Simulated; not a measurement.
One start relaxed at several levels (unnamed code in def2-TZVP; the program runs unrestricted): Al(Me)(OSiH3)2, multiplicity 3.

```xyz
15

Al     0.2392     0.3140     0.3039
C      1.0764     1.7162     1.5171
H      1.7236     1.3071     2.2665
H      0.3219     2.2663     2.0143
H      1.6241     2.4653     0.8884
O     -0.8806     0.8095    -0.7988
Si    -1.9588     1.2212    -1.9996
H     -3.2834     0.8732    -1.4799
H     -1.6727     0.4442    -3.1747
H     -1.8110     2.6502    -2.1729
O      0.6091    -1.2944     0.4538
Si     0.9145    -2.8556     0.5174
H     -0.2985    -3.5750     0.9356
H      1.9777    -3.0709     1.5410
H      1.4184    -3.2714    -0.8121
```
Charge 0, spin multiplicity 3.

Bonds are judged by distance (1.2 times the sum of covalent radii, 1.32 for bridging hydrogen, 1.5 where pieces are held stiffly; atoms across a flat four-ring of two O, N, S or halogen bridges, and doubly bridged s-block atoms, are not joined).

The multiplicity alone is fixed; the levels may sit in different spatial states.

```json
[
 {"level": "PBE", "first stationary point": "very flat minimum (lowest mode 18 cm⁻¹; its symmetry is not resolved)", "lowering from it (kcal/mol)": "0.0", "final structure": "complex of AlH6O2Si2 + CH3 (closest contact Al···C 2.8 Å)", "point group": "Cs", "Al–O bonds (Å)": "1.715", "O–Si bonds (Å)": "1.643", "C–H bonds (Å)": "1.088 to 1.089", "lowest mode (cm⁻¹)": "18", "rough cost (core-s, shared machine)": "2000"},
 {"level": "r2SCAN", "first stationary point": "minimum", "lowering from it (kcal/mol)": "0.0", "final structure": "complex of AlH6O2Si2 + CH3 (closest contact Al···C 2.8 Å)", "point group": "Cs", "Al–O bonds (Å)": "1.696", "O–Si bonds (Å)": "1.625", "C–H bonds (Å)": "1.081 to 1.082", "lowest mode (cm⁻¹)": "24", "rough cost (core-s, shared machine)": "3000"},
 {"level": "B3LYP (VWN5)", "first stationary point": "minimum of the loosely bound pieces", "lowering from it (kcal/mol)": "0.0", "final structure": "complex of AlH6O2Si2 + CH3 (closest contact H···H 3.2 Å)", "point group": "C1", "Al–O bonds (Å)": "1.691", "O–Si bonds (Å)": "1.630", "C–H bonds (Å)": "1.080", "lowest mode (cm⁻¹)": "24", "rough cost (core-s, shared machine)": "5000"},
 {"level": "PBE0", "first stationary point": "very flat minimum (lowest mode 18 cm⁻¹; its symmetry is not resolved)", "lowering from it (kcal/mol)": "0.0", "final structure": "[?]", "point group": "C1", "Al–O bonds (Å)": "[?]", "O–Si bonds (Å)": "[?]", "C–H bonds (Å)": "1.081 to 1.082", "lowest mode (cm⁻¹)": "18", "rough cost (core-s, shared machine)": "5000"}
]
```

Task: Estimate the withheld PBE0 entries.

Result: 
- PBE0, final structure: complex of AlH6O2Si2 + CH3 (closest contact Al···C 3.0 Å)
- PBE0, Al–O bonds (Å): 1.690 to 1.691
- PBE0, O–Si bonds (Å): 1.623

Which piece holds the spin is not read from the run.
PBE: At this level the state lies 81.0 kcal/mol above the end found at multiplicity 1.
PBE, B3LYP (VWN5): At the end point <S²> = 2.00.
r2SCAN: At this level the state lies 77.8 kcal/mol above the end found at multiplicity 1.
r2SCAN, PBE0: At the end point <S²> = 2.01.
B3LYP (VWN5): At this level the state lies 81.2 kcal/mol above the end found at multiplicity 1.
B3LYP (VWN5), PBE0: Distances between the pieces and their soft modes are only loosely converged.
PBE0: At this level the state lies 81.6 kcal/mol above the end found at multiplicity 1.
